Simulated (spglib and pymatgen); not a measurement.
## Hf2Hg structure problem

Consider the following.

```
CELL_PARAMETERS angstrom
     -1.66504     1.66504     5.80155
      1.66504    -1.66504     5.80155
      1.66504     1.66504    -5.80155
ATOMIC_POSITIONS crystal
  Hf 0.66573 0.66573 0.00000
  Hf 0.33427 0.33427 0.00000
  Hg 0.00000 0.00000 0.00000
```

### Question
Find the space group, the conventional cell and the occupied Wyckoff positions.

### Answer
Tetragonal, point group 4/mmm, Pearson symbol tI6; the primitive cell holds 3 atoms. Sites, in one of the equivalent choices of origin:

Space group I4/mmm (No. 139); a = b = 3.330 Å, c = 11.603 Å, α = β = γ = 90.00°

```json
[
 {"atom": "Hf", "site": "4e", "symmetry": "4mm", "x": "0.0000", "y": "0.0000", "z": "0.3343"},
 {"atom": "Hg", "site": "2a", "symmetry": "4/mmm", "x": "0.0000", "y": "0.0000", "z": "0.0000"}
]
```

Coordinates from mp-1018154 of the Materials Project (computed, not measured). By spglib and pymatgen, symprec 0.01 Å.
